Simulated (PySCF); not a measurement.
Gas-phase reaction: 3 Si + 2 C3H6 (cyclic) → 3 H3SiCCH

Method: PySCF energies plus ideal-gas RRHO corrections (1 bar). † marks an energy on the PBE0/def2-TZVP geometry and frequencies; other levels use their own. CCSD(T) freezes the core. 6-31G* has spherical d functions here. Open shells (unrestricted): Si (multiplicity 3, electronic degeneracy 9); the rest are closed-shell singlets. Spin-orbit splitting is ignored; it lowers the true energy and changes the entropy of Si. CCSD(T) isn't extrapolated to the basis-set limit; its ΔH°(298 K) is -617.6 kJ in def2-SVP and -722.5 kJ in def2-TZVPP. The harmonic model lacks anharmonicity and excited electronic states, which grow with temperature; levels with a mode under 35 cm⁻¹ are left out.

ΔH° and ΔS° at 298 K: CCSD(T)/def2-SVP† -618 kJ, -175 J/K; HF/6-31G* -432 kJ, -184 J/K; HF/def2-TZVP† -535 kJ, -175 J/K; PBE/def2-SVP -638 kJ, -174 J/K; PBE/def2-TZVP† -691 kJ, -175 J/K; PBE0/def2-TZVP -652 kJ, -175 J/K.

### Question
With the heat capacities included, give log10 K (1 bar) at 500, 600, 1400, 1600, 2000 K from CCSD(T)/def2-SVP†, HF/6-31G*, HF/def2-TZVP†, PBE/def2-SVP, PBE/def2-TZVP†, PBE0/def2-TZVP.

### Answer
```csv
T (K),CCSD(T)/def2-SVP†,HF/6-31G*,HF/def2-TZVP†,PBE/def2-SVP,PBE/def2-TZVP†,PBE0/def2-TZVP
500,55.6,35.7,47.1,57.9,63.3,59.2
600,45.1,28.4,37.9,46.9,51.5,48.0
1400,15.4,8.0,12.4,16.2,18.2,16.7
1600,12.7,6.2,10.0,13.4,15.1,13.8
2000,8.9,3.6,6.8,9.5,10.9,9.8
```
